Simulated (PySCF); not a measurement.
Gas-phase reaction: 3 SnF₄ + SnH₄ → 4 SnHF₃

Computed with PySCF (xtb for GFN2) and rigid-rotor harmonic-oscillator thermochemistry at 1 bar. † marks an energy on the PBE0/def2-TZVP geometry and frequencies; other levels use their own. MP2 and CCSD(T) freeze the core. All species are closed-shell singlets. Sn: scalar-relativistic def2 core potential, no spin-orbit coupling. SnHF₃: computed as isolated molecules; such fragments, hydroxides, amides, oligomers or adducts are transient or little studied in the gas. MP2 isn't extrapolated to the basis-set limit; its ΔH°(298 K) is -83.3 kJ in def2-SVP and -93.6 kJ in def2-TZVPP. CCSD(T) isn't extrapolated to the basis-set limit; its ΔH°(298 K) is -87.1 kJ in def2-SVP and -90.3 kJ in def2-TZVPP. The harmonic model lacks anharmonicity and excited electronic states, which grow with temperature; levels with a mode under 35 cm⁻¹ are left out.

ΔH° and ΔS° at 298 K: CCSD(T)/def2-SVP† -87 kJ, 48 J/K; CCSD(T)/def2-TZVPP† -90 kJ, 48 J/K; GFN2-xTB -164 kJ, 28 J/K; MP2/def2-SVP† -83 kJ, 48 J/K.

Q: With the heat capacities included, give log10 K (1 bar) at 500, 1200, 1600, 1800, 2500 K from CCSD(T)/def2-SVP†, CCSD(T)/def2-TZVPP†, GFN2-xTB, MP2/def2-SVP†.

A: 
```tsv
T (K)	CCSD(T)/def2-SVP†	CCSD(T)/def2-TZVPP†	GFN2-xTB	MP2/def2-SVP†
500	11.6	11.9	18.7	11.2
1200	6.3	6.5	8.9	6.2
1600	5.4	5.5	7.2	5.3
1800	5.1	5.2	6.7	5.0
2500	4.4	4.4	5.4	4.3
```
